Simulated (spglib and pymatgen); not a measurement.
```
CELL_PARAMETERS angstrom
      3.63929     0.00000     0.00000
      0.00000     3.63929     0.00000
      0.00000     0.00000     3.63929
ATOMIC_POSITIONS crystal
  Al 0.00000 0.00000 0.00000
  Fe 0.00000 0.50000 0.50000
  Fe 0.50000 0.00000 0.50000
  Fe 0.50000 0.50000 0.00000
```

### Question
Give it as an XYZ file.

### Answer

```xyz
4
Lattice="3.6393 0.0000 0.0000 0.0000 3.6393 0.0000 0.0000 0.0000 3.6393" Properties=species:S:1:pos:R:3 pbc="T T T"
Al     0.0000     0.0000     0.0000
Fe     0.0000     1.8196     1.8196
Fe     1.8196     0.0000     1.8196
Fe     1.8196     1.8196     0.0000
```

Structure: Materials Project mp-1183162, relaxed with DFT. By spglib and pymatgen, symprec 0.01 Å.
